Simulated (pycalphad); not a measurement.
All values are pycalphad results on the COST 507 light-alloy database (1999) (1 atm), not direct measurements. These are 1990s assessments: newer ones move some temperatures and phases. Kinetics are ignored, which matters at the lower temperatures.

Molar enthalpy of Mg-3.281Li (wt.%) in equilibrium (SER reference):

| T (°C) | H (kJ/mol) | phases |
|---|---|---|
| 777 | 29.05 | LIQUID |
| 727 | 27.37 | LIQUID |
| 677 | 25.68 | LIQUID |
| 652 | 24.84 | LIQUID |
| 627 | 23.98 | LIQUID + HCP_A3 |
| 602 | 15.53 | HCP_A3 |
| 577 | 14.75 | HCP_A3 |
| 527 | 13.22 | HCP_A3 |
| 477 | 11.72 | HCP_A3 |
| 427 | 10.24 | HCP_A3 |
| 377 | 8.79 | HCP_A3 |
| 327 | 7.36 | HCP_A3 |
| 277 | 5.96 | HCP_A3 |
| 227 | 4.57 | HCP_A3 |
| 177 | 3.21 | HCP_A3 |
| 127 | 1.88 | HCP_A3 |
| 77 | 0.58 | HCP_A3 |

Cooling from 652 °C to 602 °C, across the freezing range, releases 9.3 kJ/mol, or 414 J/g. The slope is 34 J/(mol K) in the liquid and 31 J/(mol K) just below the solidus, where it includes any heat of precipitation. Liquidus 627 °C, solidus 619 °C. Changes were sought between steps of 25 K, so a narrower field can be missed.

HCP_A3 is hcp.
